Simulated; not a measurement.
Consider K2NiF4, space group I4/mmm.

The structure is tetragonal, space group I4/mmm (No. 139). The conventional cell has a = 4.006 Å, b = 4.006 Å, c = 13.076 Å, α = 90.00°, β = 90.00°, γ = 90.00°. Nearest to K lie 9 F at 2.63 to 2.83 Å. Nearest to Ni lie 6 F at 1.97 to 2.00 Å. Nearest to F lie 1 Ni at 1.97 Å and 5 K at 2.63 to 2.83 Å. Nearest to F lie 2 Ni at 2.00 Å and 4 K at 2.79 Å. Farther neighbours and most contacts between anions are not listed.

```
K Ni F
1.0
    -2.00300    2.00300    6.53800
     2.00300   -2.00300    6.53800
     4.00600    4.00600  -13.07600
K Ni F
4 2 8
Cartesian
  0.0000 0.0000 4.6028
  2.0030 2.0030 -1.9352
  0.0000 0.0000 8.4732
  2.0030 2.0030 1.9352
  0.0000 0.0000 0.0000
  2.0030 2.0030 -6.5380
  0.0000 0.0000 1.9745
  2.0030 2.0030 -4.5635
  0.0000 0.0000 11.1015
  2.0030 2.0030 4.5635
  2.0030 0.0000 0.0000
  4.0060 2.0030 -6.5380
  0.0000 2.0030 0.0000
  2.0030 4.0060 -6.5380
```

Level of theory: PBEsol with U = 6 eV on Ni d; plane-wave spin-polarised DFT, collinear, default PAW files, exchange couplings from one run's states. Settings: cutoff 420 eV, 12×12×6 k-mesh, Fermi-Dirac occupations, smearing width 0.1 eV, search for lower states off, 12×12×6 mesh for the sums, bands up to c96, rigid moments, PAW set soft 2, starting moments on Ni, summing to 0 μB. Functional: PBEsol with U = 6 eV on Ni d. Couplings at rigid moments, which can miss size and sign. The cell is a database entry; whether it is the phase that this substance takes at low temperature was not checked, so the results belong to this structure alone. Left out of this account: 2 Monte Carlo runs that failed a check (kept pairs that miss the full mean field or do not join the spins in all directions, a cold end out of equilibrium, or a doubtful anisotropy). The program's own search for lower states was off in the run that this rests on.

In doubt: couplings from runs with rigid moments are approximate, which bears on exchange couplings and what follows from them.

Predict the J_ij.

Overlap falls with distance, and the strongest term is that of the nearest shell. The strongest coupling is negative, which favours opposed moments, and the two atoms that it joins are opposed in this run. The largest J_ij, -6.69 meV, joins Ni and Ni at 4.01 Å; values above a tenth of it reach out to 4.01 Å.

Table of the J_ij, nearest shells first. Convention: E = -sum over ordered pairs i != j of J_ij e_i.e_j, unit vectors, each pair twice; J > 0 favours parallel moments.

| from | to | distance (Å) | count | J_ij (meV) |
| --- | --- | --- | --- | --- |
| Ni5 | Ni | 4.01 | 4 | -6.69 |
| Ni5 | Ni | 5.67 | 4 | -0.0576 |
| Ni5 | Ni | 7.13 | 8 | -1.8e-4 |
| Ni5 | Ni | 8.01 | 4 | 0.0513 |
| Ni5 | Ni | 8.96 | 8 | 4.1e-4 |
| Ni5 | Ni | 9.10 | 16 | -1.0e-4 |
| Ni5 | Ni | 10.72 | 8 | 0 |

Measured cost of this study's runs, whether or not they are used above (K2NiF4, cutoff 420 eV), all on 8 threads of Intel Xeon at 2.70GHz, shared host:

| run | level | atoms | k-mesh | runs | wall time |
| --- | --- | --- | --- | --- | --- |
| SCF | PBEsol+U, spin-polarised | 7 | 12×12×12 | 2 | 19 to 30 s each |
| SCF | PBEsol+U, spin-polarised | 14 | 12×12×6 | 1 | 36 s |
| SCF | PBEsol+U, spin-polarised | 14 | 12×6×12 | 1 | 50 s |
| SCF, exchange couplings and bands, from a saved state | PBEsol+U, spin-polarised | 14 | 12×12×6 | 2 | 4 to 87 min each |
| SCF (altered settings) | PBEsol, spin-polarised | 7 | 12×12×12 | 1 | 5.4 s |

Each time is that of one step. Some steps read the files of earlier runs, which need not all be listed here.

[Logs and program files are shortened in this print: banners, set-up blocks, solver, clock and traceback lines can be left out without a mark of their own.]

[Logs are printed without paths, hosts, clocks, repeated set-up lines and the standing remarks that a program may print on its own settings, such as how far it seeks lower states.]

[Hosts, paths, dates, database ids (printed as entryN), source tags and the programs' standing remarks are cut or masked in the printed files.]

[Where a cell is said to come from a database of computed structures, the database is the Materials Project.]
